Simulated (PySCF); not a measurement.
Gas-phase reaction: 4 CH3SiH + C4H8 (cis-2-butene) ⇌ 4 vinylsilane

Energies from PySCF, thermal terms from the rigid-rotor harmonic-oscillator model, ideal gas at 1 bar. † marks an energy on the PBE0/def2-TZVP geometry and frequencies; other levels use their own. All species are closed-shell singlets. CH3SiH: computed as isolated molecules; such fragments, hydroxides, amides, oligomers or adducts are transient or little studied in the gas.

ωB97M-V/def2-TZVP† gives ΔH°(298 K) = -431 kJ.

Problem. What do PBE/def2-TZVP†, LDA/def2-TZVP†, PBE0/def2-TZVP give?

Solution. PBE/def2-TZVP†: -426 kJ; LDA/def2-TZVP†: -434 kJ; PBE0/def2-TZVP: -437 kJ. For scale, ΔH°(298 K) is -431 kJ at this level, -473 kJ at ωB97X-V/def2-TZVP†, and runs from -496 to -411 kJ over the 19 levels computed.
